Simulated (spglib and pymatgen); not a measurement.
Consider the following.

```yaml
crystal:
  lattice:
    - [11.91395, 0.00000, 0.00000]
    - [0.00000, 5.56260, 0.00000]
    - [0.00000, 0.00000, 6.99029]
  atoms:
    - { symbol: Ta, position: [0.55860, 0.25000, 0.15729] }
    - { symbol: Ta, position: [0.44140, 0.75000, 0.84271] }
    - { symbol: Ta, position: [0.94140, 0.75000, 0.65729] }
    - { symbol: Ta, position: [0.05860, 0.25000, 0.34271] }
    - { symbol: V, position: [0.84559, 0.25000, 0.96991] }
    - { symbol: V, position: [0.15441, 0.75000, 0.03009] }
    - { symbol: V, position: [0.65441, 0.75000, 0.46991] }
    - { symbol: V, position: [0.34559, 0.25000, 0.53009] }
    - { symbol: O, position: [0.92282, 0.25000, 0.17776] }
    - { symbol: O, position: [0.07718, 0.75000, 0.82224] }
    - { symbol: O, position: [0.57718, 0.75000, 0.67776] }
    - { symbol: O, position: [0.42282, 0.25000, 0.32224] }
    - { symbol: O, position: [0.70430, 0.25000, 0.02652] }
    - { symbol: O, position: [0.29570, 0.75000, 0.97348] }
    - { symbol: O, position: [0.79570, 0.75000, 0.52652] }
    - { symbol: O, position: [0.20430, 0.25000, 0.47348] }
    - { symbol: O, position: [0.00000, 0.00000, 0.50000] }
    - { symbol: O, position: [0.50000, 0.00000, 0.00000] }
    - { symbol: O, position: [0.50000, 0.50000, 0.00000] }
    - { symbol: O, position: [0.00000, 0.50000, 0.50000] }
    - { symbol: O, position: [0.12384, 0.00065, 0.15873] }
    - { symbol: O, position: [0.87616, 0.99935, 0.84127] }
    - { symbol: O, position: [0.37616, 0.99935, 0.65873] }
    - { symbol: O, position: [0.62384, 0.00065, 0.34127] }
    - { symbol: O, position: [0.62384, 0.49935, 0.34127] }
    - { symbol: O, position: [0.37616, 0.50065, 0.65873] }
    - { symbol: O, position: [0.87616, 0.50065, 0.84127] }
    - { symbol: O, position: [0.12384, 0.49935, 0.15873] }
```

Task: Determine the space group and list the independent atoms.

Result: Orthorhombic, point group mmm, Pearson symbol oP28; the primitive cell holds 28 atoms. Sites, in one of the equivalent choices of origin:

Space group Pnma (No. 62); a = 11.914 Å, b = 5.563 Å, c = 6.990 Å, α = β = γ = 90.00°

| atom | site | symmetry | x | y | z |
|---|---|---|---|---|---|
| Ta | 4c | .m. | 0.0586 | 0.2500 | 0.3427 |
| V | 4c | .m. | 0.1544 | 0.7500 | 0.0301 |
| O | 4c | .m. | 0.4228 | 0.2500 | 0.3222 |
| O | 4c | .m. | 0.2043 | 0.2500 | 0.4735 |
| O | 4b | -1 | 0.0000 | 0.0000 | 0.5000 |
| O | 8d | 1 | 0.1238 | 0.0006 | 0.1587 |

Coordinates from mp-18137 of the Materials Project (computed, not measured). (spglib and pymatgen; tolerance 0.01 Å.)
